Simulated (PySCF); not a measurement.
CH6FGaO, neutral, multiplicity 1. Atoms are numbered in the order given.

```xyz
10

Ga    -0.8356     0.0574    -0.0756
H     -1.3230    -0.0358     1.4086
H     -1.4610    -0.5517    -1.3796
F      0.1452     1.5262    -0.3952
C      2.0171    -0.5501     0.7063
O      0.9109    -1.1366    -0.0167
H      2.8955    -1.2059     0.6247
H      1.6961    -0.4923     1.7532
H      2.2226     0.4604     0.3278
H      1.1773    -1.2978    -0.9372
```
Charge 0, spin multiplicity 1.

Geometry: TPSSh-D3(BJ)/def2-SVP. The structure was generated by enumeration; whether it is a known compound was not checked.

Computed with PySCF with KT2/pcSseg-1.

GIAO shieldings, no solvent; atoms alike by connectivity are averaged. δ = σ(ref) − σ: ¹H against TMS (σ = 31.47 ppm); ¹⁹F against CFCl3 (σ = 127.1 ppm); ¹³C against TMS (σ = 185.1 ppm); ¹⁷O against H2O (σ = 330.4 ppm), references at their B3LYP-D3(BJ)/def2-TZVP geometries, non-relativistic.

Computed chemical shifts:
```json
[
 {"nucleus": "¹H", "atoms": "H2, H3", "count": "2", "δ (ppm)": "5.20"},
 {"nucleus": "¹H", "atoms": "H7, H8, H9", "count": "3", "δ (ppm)": "4.26"},
 {"nucleus": "¹H", "atoms": "H10", "count": "1", "δ (ppm)": "1.77"},
 {"nucleus": "¹⁹F", "atoms": "F4", "count": "1", "δ (ppm)": "-213.4"},
 {"nucleus": "¹³C", "atoms": "C5", "count": "1", "δ (ppm)": "58.3"},
 {"nucleus": "¹⁷O", "atoms": "O6", "count": "1", "δ (ppm)": "32.4"}
]
```
